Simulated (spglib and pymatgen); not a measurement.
Cs₂Zn₃S₄ in Ibam

```cif
data_Cs8S16Zn12
_chemical_formula_sum 'Cs8 Zn12 S16'
_space_group_name_H-M_alt 'Ibam'
_space_group_IT_number 72
_space_group_name_Hall '-I 2 2c'
_cell_length_a 5.82798
_cell_length_b 11.37055
_cell_length_c 13.97097
_cell_angle_alpha 90.000
_cell_angle_beta 90.000
_cell_angle_gamma 90.000
loop_
_atom_site_label
_atom_site_type_symbol
_atom_site_symmetry_multiplicity
_atom_site_Wyckoff_symbol
_atom_site_fract_x
_atom_site_fract_y
_atom_site_fract_z
_atom_site_occupancy
Cs1 Cs 8 j 0.23397 0.12062 0.00000 1
Zn1 Zn 4 b 0.00000 0.50000 0.25000 1
Zn2 Zn 8 g 0.00000 0.22612 0.25000 1
S1 S 16 k 0.22072 0.36665 0.15732 1
```

Q: What layers does a cut along (110) meet, and what is the surface unit cell?

A: Surface mesh 9.466 Å × 9.466 Å, angle 95.1°, area 89.25 Å². The stacking repeats (up to a lateral shift) every 5.186 Å. Layers (atoms within 0.1 Å grouped), per mesh:

```csv
layer,height (Å),atoms,gap to next (Å)
1,0.00,Cs,0.17
2,0.17,S2,0.42
3,0.58,Zn2,0.67
4,1.25,Cs,0.30
5,1.55,S2,0.45
6,2.01,Zn2,0.45
7,2.46,S2,0.30
8,2.76,Cs,0.67
9,3.43,Zn2,0.42
10,3.84,S2,0.17
11,4.01,Cs,1.18
```

Coordinates from mp-505633 of the Materials Project (computed, not measured). Analysis: spglib and pymatgen, 0.01 Å.
